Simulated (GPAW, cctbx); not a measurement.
## Reading charge transfer from structure factors

(GaSb)1(CdSe)1, Pmm2 (no. 25), a = 4.3987 Å, b = 4.4236 Å, c = 6.2111 Å, α = 90.00°, β = 90.00°, γ = 90.00°.

```csv
atom,mult.,x,y,z
Sb1,1,1/2,0,0.2325
Cd1,1,1/2,1/2,0.5051
Se1,1,0,1/2,0.7668
Ga1,1,0,0,0.9956
```

The cell is a (GaSb)1(CdSe)1 superlattice along [001] of the zinc-blende type, started at the mean lattice constant and relaxed freely, with no substrate.

Absolute values of the static structure factors of the conventional cell from DFT (PBE, GPAW) against free spherical atoms, in electrons:

| hkl | d (Å) | free atoms | crystal |
| --- | --- | --- | --- |
| 001 | 6.211 | 15.77 | 15.78 |
| 010 | 4.424 | 0.34 | 0.29 |
| 100 | 4.399 | 31.45 | 31.43 |
| 011 | 3.603 | 103.45 | 103.62 |
| 101 | 3.590 | 100.02 | 100.20 |
| 110 | 3.119 | 4.44 | 4.68 |
| 002 | 3.106 | 5.47 | 5.57 |
| 111 | 2.787 | 27.38 | 27.28 |
| 012 | 2.542 | 29.69 | 29.57 |
| 102 | 2.537 | 18.57 | 18.45 |

**Question.** Which way does charge move, and which reflections show it best?

Project each element's phase sum on the total phase. |F| rises if density moves to atoms that scatter in phase and falls if it moves to atoms that scatter against it; the rule is for low angles, since changes of shape take over beyond. Where all elements are in phase the terms compete, and the compactness of the donor's and the acceptor's density matters too.

| hkl | Sb in phase | Cd in phase | Se in phase | Ga in phase | change (e) | (%) |
| --- | --- | --- | --- | --- | --- | --- |
| 001 | +0.8 | +0.5 | -0.9 | -0.5 | +0.01 | +0.1 |
| 010 | -1.0 | +1.0 | +1.0 | -1.0 | -0.05 | - |
| 100 | +1.0 | +1.0 | -1.0 | -1.0 | -0.03 | -0.1 |
| 011 | +0.8 | +0.7 | +0.6 | +0.7 | +0.17 | +0.2 |
| 101 | +0.7 | +0.7 | +0.8 | +0.7 | +0.18 | +0.2 |
| 110 | +1.0 | -1.0 | +1.0 | -1.0 | +0.25 | +5.5 |
| 002 | +0.7 | -0.5 | +0.3 | -0.6 | +0.10 | +1.8 |
| 111 | +0.7 | +0.8 | -0.5 | -0.8 | -0.10 | -0.4 |

Low-angle reflections that set elements apart and change by more than 0.05 e: 110, 002 and 111 (001 and 100 hardly move and tell little). The signs fit a gain of density on Sb and Se and a loss on Cd and Ga. The best witness is 110, +5.5 %, where Se enters with +1.0. The real-space density agrees: Voronoi charges Sb -0.15, Cd +0.24, Se -0.20, Ga +0.11 e. The shortest bond, Se–Ga, has Δρ = +0.07 e/Å³ at its midpoint.

Wall times of the underlying runs (CdGaSbSe), on shared hosts:

| program | run | level | atoms | k-mesh | cutoff | hardware | wall time |
| --- | --- | --- | --- | --- | --- | --- | --- |
| GPAW | relaxation | PBE | 4 | 5×5×4 | 570 eV | 4 MPI ranks of Arm Neoverse V1 | 79 s |
| GPAW | SCF and density | PBE | 4 | 6×6×4 | 450 eV | 4 MPI ranks of Arm Neoverse V1 | 19 s |
| cctbx | structure factors | – | – | – | – | 1 thread of Arm Neoverse V1 | 0.26 s |

Each time is that of one step. Some steps read the files of earlier runs, which need not all be listed here.

[Outputs are excerpts: Python notices, other lines and further rows are left out; steps that failed or that the build refused (PBEsol, TPSS) are not shown.]

[Logs are printed without paths, hosts, clocks, repeated set-up lines and the standing remarks that a program may print on its own settings, such as how far it seeks lower states.]
